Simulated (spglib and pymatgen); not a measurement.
Space group I4/mmm (No. 139); a = b = 4.0542 Å, c = 10.0127 Å, α = β = γ = 90.00°

```json
[
 {"atom": "Gd", "site": "2a", "symmetry": "4/mmm", "x": "0.0000", "y": "0.0000", "z": "0.0000"},
 {"atom": "Si", "site": "4e", "symmetry": "4mm", "x": "0.0000", "y": "0.0000", "z": "0.3769"},
 {"atom": "Rh", "site": "4d", "symmetry": "-4m2", "x": "0.0000", "y": "0.5000", "z": "0.2500"}
]
```

In the conventional cell, repeated periodically, the Si atom at (0.0000, 0.0000, 0.3769) of the first cell is removed; no atom relaxes.

**Question.** Give the symmetry of the changed crystal and its independent sites.

**Answer.** Tetragonal, point group 4mm (order 8, from 16), Pearson symbol tP9. Sites in one of the equivalent settings:

Space group P4mm (No. 99); a = b = 4.054 Å, c = 10.013 Å, α = β = γ = 90.00°

```csv
atom,site,symmetry,x,y,z
Gd,1a,4mm,0.0000,0.0000,0.0000
Si,1b,4mm,0.5000,0.5000,0.1231
Rh,2c,2mm.,0.0000,0.5000,0.2500
Gd,1b,4mm,0.5000,0.5000,0.5000
Si,1a,4mm,0.0000,0.0000,0.6231
Si,1b,4mm,0.5000,0.5000,0.8769
Rh,2c,2mm.,0.0000,0.5000,0.7500
```

Structure: Materials Project mp-21240, relaxed with DFT. By spglib and pymatgen, symprec 0.01 Å.
